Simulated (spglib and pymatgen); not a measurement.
HfAu2 in I4/mmm

Space group I4/mmm (No. 139); a = b = 3.546 Å, c = 8.713 Å, α = β = γ = 90.00°

```json
[
 {"atom": "Hf", "site": "2a", "symmetry": "4/mmm", "x": "0.0000", "y": "0.0000", "z": "0.0000"},
 {"atom": "Au", "site": "4e", "symmetry": "4mm", "x": "0.0000", "y": "0.0000", "z": "0.3327"}
]
```

In the conventional cell, repeated periodically, the Hf atom at (0.0000, 0.0000, 0.0000) of the first cell is removed; no atom relaxes.

What space group results, and how do the sites split?

Tetragonal, point group 4/mmm (order 16, from 16), Pearson symbol tP5. Geometry alone; nothing is said of energy. Sites in one of the equivalent settings:

Space group P4/mmm (No. 123); a = b = 3.5457 Å, c = 8.7126 Å, α = β = γ = 90.00°

```tsv
atom	site	symmetry	x	y	z
Au	2h	4mm	0.5000	0.5000	0.1673
Au	2g	4mm	0.0000	0.0000	0.3327
Hf	1d	4/mmm	0.5000	0.5000	0.5000
```

Structure: Materials Project mp-1018153, relaxed with DFT. Analysis: spglib and pymatgen, 0.01 Å.
